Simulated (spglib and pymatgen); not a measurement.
## CsNdS$_{2}$ in P6₃/mmc

```cif
data_Cs2Nd2S4
_chemical_formula_sum 'Cs2 Nd2 S4'
_space_group_name_H-M_alt 'P63/mmc'
_space_group_IT_number 194
_space_group_name_Hall '-P 6c 2c'
_cell_length_a 4.23006
_cell_length_b 4.23006
_cell_length_c 16.19660
_cell_angle_alpha 90.000
_cell_angle_beta 90.000
_cell_angle_gamma 120.000
loop_
_atom_site_label
_atom_site_type_symbol
_atom_site_symmetry_multiplicity
_atom_site_Wyckoff_symbol
_atom_site_fract_x
_atom_site_fract_y
_atom_site_fract_z
_atom_site_occupancy
Cs1 Cs 2 c 0.33333 0.66667 0.25000 1
Nd1 Nd 2 a 0.00000 0.00000 0.00000 1
S1 S 4 f 0.66667 0.33333 0.09370 1
```

Task: How many optical modes are there at Γ, of which symmetry, and which show in IR and Raman spectra?

Result: Point group 6/mmm, 8 atoms in the primitive cell, 24 modes. Γ = A1g + 2B1g + E1g + 2E2g + 3A2u + 2B2u + 3E1u + 2E2u. Acoustic: A2u + E1u. IR active: 2A2u + 2E1u. Raman active: A1g + E1g + 2E2g. Silent: 2B1g + 2B2u + 2E2u. (Labels as in phonopy's character tables, standard setting.)

Coordinates from mp-1095172 of the Materials Project (computed, not measured). Analysis: spglib and pymatgen, 0.01 Å.
